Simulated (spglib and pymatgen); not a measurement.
```cif
data_Fe4Ni4O20P4
_chemical_formula_sum 'Fe4 Ni4 P4 O20'
_space_group_name_H-M_alt 'Pnma'
_space_group_IT_number 62
_space_group_name_Hall '-P 2ac 2n'
_cell_length_a 7.40112
_cell_length_b 6.43264
_cell_length_c 7.49167
_cell_angle_alpha 90.000
_cell_angle_beta 90.000
_cell_angle_gamma 90.000
loop_
_space_group_symop_operation_xyz
  'x, y, z'
  '-x, -y, -z'
  '-x+1/2, -y, z+1/2'
  'x+1/2, y, -z+1/2'
  'x+1/2, -y+1/2, -z+1/2'
  '-x+1/2, y+1/2, z+1/2'
  '-x, y+1/2, -z'
  'x, -y+1/2, z'
loop_
_atom_site_label
_atom_site_type_symbol
_atom_site_symmetry_multiplicity
_atom_site_Wyckoff_symbol
_atom_site_fract_x
_atom_site_fract_y
_atom_site_fract_z
_atom_site_occupancy
Fe1 Fe 4 c 0.14958 0.25000 0.70655 1
Ni1 Ni 4 a 0.00000 0.00000 0.00000 1
P1 P 4 c 0.36983 0.25000 0.14156 1
O1 O 8 d 0.36863 0.05581 0.26456 1
O2 O 4 c 0.10093 0.75000 0.13984 1
O3 O 4 c 0.19625 0.25000 0.02594 1
O4 O 4 c 0.03942 0.25000 0.47495 1
```

Decompose the zone-centre vibrations into irreducible representations and say which are IR or Raman active.

Point group mmm, 32 atoms in the primitive cell, 96 modes. Γ = 13Ag + 8B1g + 13B2g + 8B3g + 11Au + 16B1u + 11B2u + 16B3u. Acoustic: B1u + B2u + B3u. IR active: 15B1u + 10B2u + 15B3u. Raman active: 13Ag + 8B1g + 13B2g + 8B3g. Silent: 11Au. (Labels as in phonopy's character tables, standard setting.)

Structure: Materials Project mp-542158, relaxed with DFT. Analysis: spglib and pymatgen, 0.01 Å.
